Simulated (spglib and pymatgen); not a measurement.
Space group P4₂/mnm (No. 136); a = b = 7.195 Å, c = 3.737 Å, α = β = γ = 90.00°

```csv
atom,site,symmetry,x,y,z
Dy,2b,m.mm,0.0000,0.0000,0.5000
Ni,8i,m..,0.0880,0.3463,0.0000
As,4g,m.2m,0.2815,0.2815,0.5000
```

In the conventional cell, repeated periodically, the As atom at (0.2815, 0.2815, 0.5000) of the first cell is removed; no atom relaxes.

Give the symmetry of the changed crystal and its independent sites.

Orthorhombic, point group mm2 (order 4, from 16), Pearson symbol oS26. Geometry alone; nothing is said of energy. Sites in one of the equivalent settings:

Space group Amm2 (No. 38); a = 3.7371 Å, b = c = 10.1759 Å, α = β = γ = 90.00°

| atom | site | symmetry | x | y | z |
|---|---|---|---|---|---|
| Dy | 2a | mm2 | 0.0000 | 0.0000 | 0.5000 |
| Dy | 2b | mm2 | 0.5000 | 0.5000 | 0.5000 |
| Ni | 4e | m.. | 0.5000 | 0.2829 | 0.1291 |
| Ni | 4e | m.. | 0.5000 | 0.2171 | 0.3709 |
| Ni | 4d | m.. | 0.0000 | 0.3709 | 0.2829 |
| Ni | 4d | m.. | 0.0000 | 0.1291 | 0.2171 |
| As | 2b | mm2 | 0.5000 | 0.5000 | 0.2185 |
| As | 4d | m.. | 0.0000 | 0.2185 | 0.0000 |

Structure: Materials Project mp-11340, relaxed with DFT. Worked out with spglib and pymatgen to 0.01 Å.
